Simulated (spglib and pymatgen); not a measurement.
**TlP2H5O8 structure problem**

An unreduced description of a crystal follows.

```
CELL_PARAMETERS angstrom
      6.99101    -3.93252    -9.53320
     -1.76827     0.00000     9.53320
      1.76827    -7.86503    -9.53320
ATOMIC_POSITIONS crystal
  H  0.08621 0.89391 0.25430
  H  0.04781 0.75691 0.00170
  H  0.39221 0.97131 0.32950
  H  0.72001 0.21021 0.01170
  H  0.35381 0.41851 0.16110
  H  0.04781 0.34111 0.08590
  H  0.39221 0.55551 0.41370
  H  0.35381 0.37791 0.62050
  H  0.08621 0.93451 0.79490
  H  0.72001 0.10221 0.40370
  O  0.10121 0.14241 0.97920
  O  0.08401 0.79801 0.66400
  O  0.33881 0.59421 0.36040
  O  0.88061 0.21251 0.92800
  O  0.33881 0.17001 0.43620
  O  0.55941 0.09991 0.48740
  O  0.35601 0.51441 0.75140
  O  0.88061 0.11131 0.32680
  O  0.55941 0.20111 0.08860
  O  0.41041 0.50901 0.44610
  O  0.02961 0.47061 0.13650
  O  0.10121 0.71821 0.05500
  O  0.35601 0.29101 0.02800
  O  0.41041 0.84181 0.27890
  O  0.08401 0.02141 0.38740
  O  0.02961 0.80341 0.96930
  P  0.08521 0.08941 0.08140
  P  0.35481 0.83561 0.44660
  P  0.35481 0.22301 0.33400
  P  0.08521 0.47681 0.96880
  Tl 0.72001 0.15621 0.70770
  Tl 0.72001 0.65621 0.70770
```

Task: What is the symmetry of this crystal? Give space group, standard cell and sites.

Result: Monoclinic, point group 2/m, Pearson symbol mS64; the primitive cell holds 32 atoms. Sites, in one of the equivalent choices of origin:

Space group C2/c (No. 15); a = 10.4455 Å, b = 7.8650 Å, c = 9.6958 Å, α = γ = 90.00°, β = 100.51°

```tsv
atom	site	symmetry	x	y	z
Tl	4a	-1	0.0000	0.0000	0.0000
H	8f	1	0.3361	0.0421	0.0211
H	8f	1	0.1831	0.2703	0.3249
H	4e	2	0.0000	0.6960	0.2500
P	8f	1	0.3174	0.0563	0.3057
O	8f	1	0.1906	0.4621	0.3335
O	8f	1	0.1548	0.4164	0.0760
O	8f	1	0.1820	0.1383	0.3215
O	8f	1	0.4197	0.1994	0.3246
```

The structure is the DFT-relaxed one (GGA, GGA+U or r2SCAN) of Materials Project entry mp-696762. Analysis: spglib and pymatgen, 0.01 Å.
